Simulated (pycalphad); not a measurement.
# Effect of Ta content in Ti-Ta

CALPHAD calculation (pycalphad, COST 507 light-alloy database (1999)), 1 atm. The database dates from 1999; later assessments differ in places, in temperatures and in the compounds included. Amounts are mole fractions of atoms. Kinetics are ignored, which matters at the lower temperatures.

Task: One of these alloys has its liquidus at 1696 °C, its solidus at 1685 °C, and holds HCP_A3 0.99, BCC_A2 0.01 at 377 °C. Which?
A) Ti-2.17Ta (at.%)
B) Ti-17.38Ta (at.%)
C) Ti-6.52Ta (at.%)
D) Ti-8.69Ta (at.%)

Result: A, Ti-2.17Ta (at.%). The others: Ti-6.52Ta (at.%), liquidus 1749, solidus 1720; Ti-8.69Ta (at.%), liquidus 1774, solidus 1736; Ti-17.38Ta (at.%), liquidus 1872, solidus 1799

BCC_A2 is bcc; HCP_A3 is hcp.
